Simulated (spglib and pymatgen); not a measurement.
Ge(SbTe$_{2}$)$_{2}$ in R3m

Space group R3m, hexagonal axes (No. 160); a = b = 4.2819 Å, c = 44.5733 Å, α = β = 90.00°, γ = 120.00°

| atom | site | symmetry | x | y | z |
|---|---|---|---|---|---|
| Ge | 3a | 3m | 0.0000 | 0.0000 | 0.3814 |
| Sb | 3a | 3m | 0.0000 | 0.0000 | 0.8709 |
| Sb | 3a | 3m | 0.0000 | 0.0000 | 0.6276 |
| Te | 3a | 3m | 0.0000 | 0.0000 | 0.4989 |
| Te | 3a | 3m | 0.0000 | 0.0000 | 0.2497 |
| Te | 3a | 3m | 0.0000 | 0.0000 | 0.0000 |
| Te | 3a | 3m | 0.0000 | 0.0000 | 0.7465 |

Problem. Decompose the zone-centre vibrations into irreducible representations and say which are IR or Raman active.

Solution. Point group 3m, 7 atoms in the primitive cell, 21 modes. Γ = 7A1 + 7E. Acoustic: A1 + E. IR active: 6A1 + 6E. Raman active: 6A1 + 6E. Silent: none. (Labels as in phonopy's character tables, standard setting.)

The structure is the DFT-relaxed one (GGA, GGA+U or r2SCAN) of Materials Project entry mp-1224348. (spglib and pymatgen; tolerance 0.01 Å.)
